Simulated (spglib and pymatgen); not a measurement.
Here is the system:

```
CELL_PARAMETERS angstrom
      6.52608     0.00000     0.00000
     -3.26304     5.65175     0.00000
      0.00000     0.00000    10.16364
ATOMIC_POSITIONS crystal
  K  0.33333 0.66667 0.43280
  K  0.66667 0.33333 0.56720
  K  0.66667 0.33333 0.93280
  K  0.33333 0.66667 0.06720
  Sn 0.00000 0.00000 0.50000
  Sn 0.00000 0.00000 0.00000
  Sn 0.83237 0.16763 0.25000
  Sn 0.16763 0.83237 0.75000
  Sn 0.66474 0.83237 0.75000
  Sn 0.33526 0.16763 0.25000
  Sn 0.83237 0.66474 0.25000
  Sn 0.16763 0.33526 0.75000
```

Q: Determine the space group and list the independent atoms.

A: Hexagonal, point group 6/mmm, Pearson symbol hP12; the primitive cell holds 12 atoms. Sites, in one of the equivalent choices of origin:

Space group P6₃/mmc (No. 194); a = b = 6.5261 Å, c = 10.1636 Å, α = β = 90.00°, γ = 120.00°

```tsv
atom	site	symmetry	x	y	z
K	4f	3m.	0.3333	0.6667	0.0672
Sn	2a	-3m.	0.0000	0.0000	0.0000
Sn	6h	mm2	0.3353	0.1676	0.2500
```

The structure is the DFT-relaxed one (GGA, GGA+U or r2SCAN) of Materials Project entry mp-1103373. (spglib and pymatgen; tolerance 0.01 Å.)
